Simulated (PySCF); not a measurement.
PySCF input for C₄H₇BO, SMILES CC1CB(O)C=1, ωB97X/def2-TZVP. Geometry optimised at PBE0-D3(BJ)/def2-SVP. This is a generated structure with no PubChem entry under its InChIKey; it may be hypothetical. The values are those of a single conformer.

```python
import numpy as np
from pyscf import gto, scf, dft, lo
from pyscf.data import radii
from pyscf.prop.polarizability import rks as pol

mol = gto.M(
    atom='''
    C     0.06567446   -2.38766960    0.00000000
    C     0.07595992   -0.90240498   -0.00000000
    C     1.09120817    0.00317040    0.00000000
    B     0.01901317    1.12435212   -0.00000000
    O    -0.02687844    2.47291312    0.00000000
    C    -1.14103024    0.01796414   -0.00000000
    H    -0.48060668   -2.76301309   -0.88181337
    H    -0.48060669   -2.76301309    0.88181336
    H     1.07873410   -2.81413416    0.00000000
    H     2.16730764   -0.19136055   -0.00000000
    H     0.84986538    2.87117950    0.00000000
    H    -1.78280297   -0.06554197   -0.89423028
    H    -1.78280297   -0.06554197    0.89423028
    ''',
    basis='def2-TZVP',
    charge=0,
    spin=0,
    symmetry=True,
    max_memory=1600,
    verbose=4,
)
mf = dft.RKS(mol, xc='wb97x').density_fit(auxbasis='def2-universal-jkfit')
mf.grids.level = 3
mf.conv_tol = 1e-10
mf.max_cycle = 100
mf.kernel()
mf.analyze()

# [left out here: the lines that compute and print the populations, bond orders and multipoles]
```

Program output:

```
PySCF version 2.14.0

[INPUT] verbose = 4
[INPUT] num. atoms = 13
[INPUT] num. electrons = 44
[INPUT] charge = 0
[INPUT] spin (= nelec alpha-beta = 2S) = 0
[INPUT] symmetry True subgroup None
[INPUT] Mole.unit = angstrom
[INPUT] Symbol           X                Y                Z      unit          X                Y                Z       unit  Magmom
[INPUT]  1 C      0.065674460000  -2.387669600000   0.000000000000 AA    0.124106742779  -4.512041619950   0.000000000000 Bohr   0.0
[INPUT]  2 C      0.075959920000  -0.902404980000   0.000000000000 AA    0.143543445244  -1.705298265644   0.000000000000 Bohr   0.0
[INPUT]  3 C      1.091208170000   0.003170400000   0.000000000000 AA    2.062084586188   0.005991187705   0.000000000000 Bohr   0.0
[INPUT]  4 B      0.019013170000   1.124352120000   0.000000000000 AA    0.035929684060   2.124717574374   0.000000000000 Bohr   0.0
[INPUT]  5 O     -0.026878440000   2.472913120000   0.000000000000 AA   -0.050792890256   4.673128526644   0.000000000000 Bohr   0.0
[INPUT]  6 C     -1.141030240000   0.017964140000   0.000000000000 AA   -2.156234653447   0.033947304663   0.000000000000 Bohr   0.0
[INPUT]  7 H     -0.480606680000  -2.763013090000  -0.881813370000 AA   -0.908214998836  -5.221338018688  -1.666385762280 Bohr   0.0
[INPUT]  8 H     -0.480606690000  -2.763013090000   0.881813360000 AA   -0.908215017734  -5.221338018688   1.666385743382 Bohr   0.0
[INPUT]  9 H      1.078734100000  -2.814134160000   0.000000000000 AA    2.038512010229  -5.317942840183   0.000000000000 Bohr   0.0
[INPUT] 10 H      2.167307640000  -0.191360550000   0.000000000000 AA    4.095617867277  -0.361619030546   0.000000000000 Bohr   0.0
[INPUT] 11 H      0.849865380000   2.871179500000   0.000000000000 AA    1.606012810949   5.425742909466   0.000000000000 Bohr   0.0
[INPUT] 12 H     -1.782802970000  -0.065541970000  -0.894230280000 AA   -3.369009347361  -0.123856372964  -1.689850321493 Bohr   0.0
[INPUT] 13 H     -1.782802970000  -0.065541970000   0.894230280000 AA   -3.369009347361  -0.123856372964   1.689850321493 Bohr   0.0

nuclear repulsion = 204.455689353547
point group symmetry = Cs
symmetry origin: [ 6.05576195e-17 -4.29483310e-10 -4.29483212e-10]
symmetry axis x: [ 1.00000000e+00  2.43561180e-10 -1.58757849e-10]
symmetry axis y: [ 2.43561180e-10 -1.00000000e+00 -2.25259307e-10]
symmetry axis z: [ 1.58757849e-10 -2.25259251e-10  1.00000000e+00]
num. orbitals of irrep A' = 153
num. orbitals of irrep A" = 75
number of shells = 94
number of NR pGTOs = 332
number of NR cGTOs = 228
basis = def2-TZVP
ecp = {}


[settings echo left out]
init E= -257.76037133875
HOMO (A") = -0.292710455799006  LUMO (A") = -0.0425233737126213  gap/eV = 6.80794
cycle= 1 E= -256.66911008174  delta_E= 1.09  |g|= 0.652  |ddm|= 2.75
HOMO (A') = -0.3110340760086  LUMO (A") = 0.0742317886279843  gap/eV = 10.48362
cycle= 2 E= -256.683512273347  delta_E= -0.0144  |g|= 0.673  |ddm|= 0.816
HOMO (A") = -0.344570735818141  LUMO (A") = 0.0688382214442396  gap/eV = 11.24943
cycle= 3 E= -256.757304334497  delta_E= -0.0738  |g|= 0.0627  |ddm|= 0.384
HOMO (A") = -0.356744008692478  LUMO (A") = 0.0622088253284772  gap/eV = 11.40029
cycle= 4 E= -256.758253875863  delta_E= -0.00095  |g|= 0.0274  |ddm|= 0.089
HOMO (A") = -0.350945149197144  LUMO (A") = 0.0669732890014351  gap/eV = 11.37214
cycle= 5 E= -256.758461305723  delta_E= -0.000207  |g|= 0.0051  |ddm|= 0.0317
HOMO (A") = -0.3516794750937  LUMO (A") = 0.0665205946692904  gap/eV = 11.37980
cycle= 6 E= -256.758470539698  delta_E= -9.23e-06  |g|= 0.0015  |ddm|= 0.00995
HOMO (A") = -0.351652550831449  LUMO (A") = 0.0664972670591231  gap/eV = 11.37844
cycle= 7 E= -256.758471585  delta_E= -1.05e-06  |g|= 0.000852  |ddm|= 0.00281
HOMO (A") = -0.351621967390852  LUMO (A") = 0.066565467042094  gap/eV = 11.37946
cycle= 8 E= -256.758471826059  delta_E= -2.41e-07  |g|= 0.000197  |ddm|= 0.00121
HOMO (A") = -0.35163666107341  LUMO (A") = 0.0665521374456804  gap/eV = 11.37950
cycle= 9 E= -256.758471857308  delta_E= -3.12e-08  |g|= 0.000117  |ddm|= 0.000515
HOMO (A") = -0.351636709665195  LUMO (A") = 0.0665570518522979  gap/eV = 11.37963
cycle= 10 E= -256.758471863137  delta_E= -5.83e-09  |g|= 2.67e-05  |ddm|= 0.0002
HOMO (A") = -0.351636655845765  LUMO (A") = 0.0665576698383429  gap/eV = 11.37965
cycle= 11 E= -256.758471863851  delta_E= -7.14e-10  |g|= 8.79e-06  |ddm|= 9.11e-05
HOMO (A") = -0.3516365662471  LUMO (A") = 0.0665578334292215  gap/eV = 11.37965
cycle= 12 E= -256.75847186387  delta_E= -1.89e-11  |g|= 5.5e-06  |ddm|= 1.21e-05
HOMO (A") = -0.351636539802175  LUMO (A") = 0.0665579925981024  gap/eV = 11.37965
Extra cycle  E= -256.758471863874  delta_E= -4.38e-12  |g|= 5.26e-06  |ddm|= 8.21e-06
converged SCF energy = -256.758471863874
**** SCF Summaries ****
Total Energy =                        -256.758471863874377
Nuclear Repulsion Energy =             204.455689353546688
One-electron Energy =                 -751.773469504116974
[...]
pop of  2 C 2py           1.15727
pop of  2 C 2pz           1.01737
pop of  2 C 3px           0.00233
pop of  2 C 3py           0.00292
pop of  2 C 3pz           0.00404
pop of  2 C 4px           0.00055
pop of  2 C 4py           0.00071
pop of  2 C 4pz           0.00021
pop of  2 C 3dxy          0.00150
pop of  2 C 3dyz          0.00033
pop of  2 C 3dz^2         0.00210
pop of  2 C 3dxz          0.00149
pop of  2 C 3dx2-y2       0.00058
pop of  2 C 4dxy          0.00024
pop of  2 C 4dyz          0.00003
pop of  2 C 4dz^2         0.00028
pop of  2 C 4dxz          0.00004
pop of  2 C 4dx2-y2       0.00049
pop of  2 C 4f-3          0.00020
pop of  2 C 4f-2          0.00002
pop of  2 C 4f-1          0.00016
pop of  2 C 4f+0          0.00033
pop of  2 C 4f+1          0.00079
pop of  2 C 4f+2          0.00010
pop of  2 C 4f+3          0.00067
pop of  3 B 1s            1.99971
pop of  3 B 2s            0.74576
pop of  3 B 3s            0.00553
pop of  3 B 4s            0.00039
pop of  3 B 5s            0.00101
pop of  3 B 2px           0.83232
pop of  3 B 2py           0.65115
pop of  3 B 2pz           0.39631
pop of  3 B 3px           0.00759
pop of  3 B 3py           0.00996
pop of  3 B 3pz           0.00197
pop of  3 B 4px           0.00034
pop of  3 B 4py           0.00188
pop of  3 B 4pz           0.00017
pop of  3 B 3dxy          0.00301
pop of  3 B 3dyz          0.00442
pop of  3 B 3dz^2         0.00138
pop of  3 B 3dxz          0.00086
pop of  3 B 3dx2-y2       0.00103
pop of  3 B 4dxy          0.00062
pop of  3 B 4dyz          0.00022
pop of  3 B 4dz^2         0.00030
pop of  3 B 4dxz          0.00007
pop of  3 B 4dx2-y2       0.00083
pop of  3 B 4f-3          0.00058
pop of  3 B 4f-2          0.00008
pop of  3 B 4f-1          0.00143
pop of  3 B 4f+0          0.00045
pop of  3 B 4f+1          0.00021
pop of  3 B 4f+2          0.00052
pop of  3 B 4f+3          0.00036
pop of  4 O 1s            1.99996
pop of  4 O 2s            1.55413
pop of  4 O 3s            0.00316
pop of  4 O 4s            0.00097
pop of  4 O 5s            0.00002
pop of  4 O 2px           1.57743
pop of  4 O 2py           1.57431
pop of  4 O 2pz           1.75977
pop of  4 O 3px           0.00457
pop of  4 O 3py           0.00449
pop of  4 O 3pz           0.00166
pop of  4 O 4px           0.00054
pop of  4 O 4py           0.00020
pop of  4 O 4pz           0.00022
pop of  4 O 3dxy          0.00163
pop of  4 O 3dyz          0.00085
pop of  4 O 3dz^2         0.00319
pop of  4 O 3dxz          0.00132
pop of  4 O 3dx2-y2       0.00438
pop of  4 O 4dxy          0.00008
pop of  4 O 4dyz          0.00005
pop of  4 O 4dz^2         0.00036
pop of  4 O 4dxz          0.00008
pop of  4 O 4dx2-y2       0.00028
pop of  4 O 4f-3          0.00062
pop of  4 O 4f-2          0.00002
pop of  4 O 4f-1          0.00021
pop of  4 O 4f+0          0.00014
pop of  4 O 4f+1          0.00023
pop of  4 O 4f+2          0.00001
pop of  4 O 4f+3          0.00004
pop of  5 C 1s            1.99991
pop of  5 C 2s            1.00791
pop of  5 C 3s            0.00175
pop of  5 C 4s            0.00104
pop of  5 C 5s            0.00006
pop of  5 C 2px           1.05709
pop of  5 C 2py           1.15871
pop of  5 C 2pz           1.11358
pop of  5 C 3px           0.00289
pop of  5 C 3py           0.00216
pop of  5 C 3pz           0.00127
pop of  5 C 4px           0.00027
pop of  5 C 4py           0.00066
pop of  5 C 4pz           0.00037
pop of  5 C 3dxy          0.00124
pop of  5 C 3dyz          0.00008
pop of  5 C 3dz^2         0.00188
pop of  5 C 3dxz          0.00102
pop of  5 C 3dx2-y2       0.00051
pop of  5 C 4dxy          0.00022
pop of  5 C 4dyz          0.00003
pop of  5 C 4dz^2         0.00027
pop of  5 C 4dxz          0.00042
pop of  5 C 4dx2-y2       0.00027
pop of  5 C 4f-3          0.00011
pop of  5 C 4f-2          0.00004
pop of  5 C 4f-1          0.00003
pop of  5 C 4f+0          0.00001
pop of  5 C 4f+1          0.00111
pop of  5 C 4f+2          0.00032
pop of  5 C 4f+3          0.00031
pop of  6 H 1s            0.86710
pop of  6 H 2s            0.00395
pop of  6 H 3s            0.00222
pop of  6 H 2px           0.00021
pop of  6 H 2py           0.00016
pop of  6 H 2pz           0.00051
pop of  7 H 1s            0.86710
pop of  7 H 2s            0.00395
pop of  7 H 3s            0.00222
pop of  7 H 2px           0.00021
pop of  7 H 2py           0.00016
pop of  7 H 2pz           0.00051
pop of  8 H 1s            0.87615
pop of  8 H 2s            0.00395
pop of  8 H 3s            0.00219
pop of  8 H 2px           0.00068
pop of  8 H 2py           0.00017
pop of  8 H 2pz           0.00001
pop of  9 H 1s            0.88511
pop of  9 H 2s            0.00412
pop of  9 H 3s            0.00229
pop of  9 H 2px           0.00084
pop of  9 H 2py           0.00007
pop of  9 H 2pz           0.00010
pop of  10 H 1s           0.62903
pop of  10 H 2s           0.00774
pop of  10 H 3s           0.00621
pop of  10 H 2px          0.00094
pop of  10 H 2py          0.00087
pop of  10 H 2pz          0.00144
pop of  11 H 1s           0.88873
pop of  11 H 2s           0.00353
pop of  11 H 3s           0.00201
pop of  11 H 2px          0.00034
pop of  11 H 2py          0.00012
pop of  11 H 2pz          0.00047
pop of  12 H 1s           0.88873
pop of  12 H 2s           0.00353
pop of  12 H 3s           0.00201
pop of  12 H 2px          0.00034
pop of  12 H 2py          0.00012
pop of  12 H 2pz          0.00047
 [note: PySCF takes these on meta-Lowdin orbitals]
 ** Mulliken atomic charges  **
charge of    0C =     -0.34213
charge of    1C =      0.13027
charge of    2C =     -0.30663
charge of    3B =      0.32957
charge of    4O =     -0.49491
charge of    5C =     -0.35554
charge of    6H =      0.12585
charge of    7H =      0.12585
charge of    8H =      0.11685
charge of    9H =      0.10747
charge of   10H =      0.35377
charge of   11H =      0.10479
charge of   12H =      0.10479
Dipole moment(X, Y, Z, Debye):  1.29627, -0.90718, -0.00000
Mulliken charges [-0.3446  0.0327 -0.365   0.4076 -0.426  -0.3461  0.1313  0.1313  0.1217
  0.1141  0.3335  0.1048  0.1048] spin [0. 0. 0. 0. 0. 0. 0. 0. 0. 0. 0. 0. 0.]
lowdin charges [-0.2616 -0.1022 -0.052  -0.6785  0.206  -0.1419  0.1365  0.1365  0.1287
  0.1316  0.2131  0.142   0.142 ] spin [0. 0. 0. 0. 0. 0. 0. 0. 0. 0. 0. 0. 0.]
meta_lowdin charges [-0.3421  0.1303 -0.3066  0.3296 -0.4949 -0.3555  0.1259  0.1259  0.1169
  0.1075  0.3538  0.1048  0.1048] spin [0. 0. 0. 0. 0. 0. 0. 0. 0. 0. 0. 0. 0.]
IAO charges [-0.4285  0.1244 -0.3688  0.4105 -0.5269 -0.4397  0.1545  0.1545  0.1459
  0.1352  0.3733  0.1328  0.1328] spin [0. 0. 0. 0. 0. 0. 0. 0. 0. 0. 0. 0. 0.]
bond order C1-C2: Mayer 0.912, Wiberg (Lowdin) 1.279
bond order C1-C3: Mayer 0.012, Wiberg (Lowdin) 0.176
bond order C2-C3: Mayer 1.790, Wiberg (Lowdin) 1.745
bond order C2-B4: Mayer 0.066, Wiberg (Lowdin) 0.612
bond order C3-B4: Mayer 1.084, Wiberg (Lowdin) 1.230
bond order B4-O5: Mayer 1.353, Wiberg (Lowdin) 2.035
bond order C1-C6: Mayer -0.011, Wiberg (Lowdin) 0.114
bond order C2-C6: Mayer 0.936, Wiberg (Lowdin) 1.092
bond order C3-C6: Mayer 0.013, Wiberg (Lowdin) 0.308
bond order B4-C6: Mayer 0.939, Wiberg (Lowdin) 1.116
bond order C1-H7: Mayer 0.970, Wiberg (Lowdin) 0.883
bond order C1-H8: Mayer 0.970, Wiberg (Lowdin) 0.883
bond order C1-H9: Mayer 0.984, Wiberg (Lowdin) 0.896
bond order C3-H10: Mayer 0.958, Wiberg (Lowdin) 0.855
bond order B4-H11: Mayer 0.022, Wiberg (Lowdin) 0.153
bond order O5-H11: Mayer 0.872, Wiberg (Lowdin) 0.941
bond order C6-H12: Mayer 0.954, Wiberg (Lowdin) 0.841
bond order C6-H13: Mayer 0.954, Wiberg (Lowdin) 0.841
dipole / D [ 1.2963 -0.9072 -0.    ] traceless quadrupole (Buckingham) / D A [[ 0.5382  7.3111  0.    ]
 [ 7.3111  1.8624  0.    ]
 [ 0.      0.     -2.4006]]
ESP charges [-0.6955  0.5757 -0.7786  0.6239 -0.6825 -0.4982  0.1805  0.1805  0.1927
  0.2381  0.4382  0.1125  0.1125]
Isotropic polarizability 62.550807861
Polarizability anisotropy 27.0752032963
```

The run converged.

Cost: roughly 100 core-seconds.
